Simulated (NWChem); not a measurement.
```csv
,SMILES,formula,geometry optimised at
A,[NH2][Ge]([OH])([OH])[F],GeNH4O2F,PBE0/def2-SVP
B,C[O][Be][SiH3],CH6BeOSi,PBE0/def2-SVP
C,[CH3][GeH]([Cl])[Cl],CH4Cl2Ge,PBE-D3(BJ)/def2-SVP
D,S[SiH](S)F,SiH3S2F,PBE0/def2-SVP
```

**Question.** Rank by dipole moment, lowest first, as NWChem gives it at TPSS/6-31G*. Flexible species stand in one conformer each, which need not be the lowest.

**Answer.** A (1.49 D), D (1.78 D), B (2.68 D), C (3.08 D)
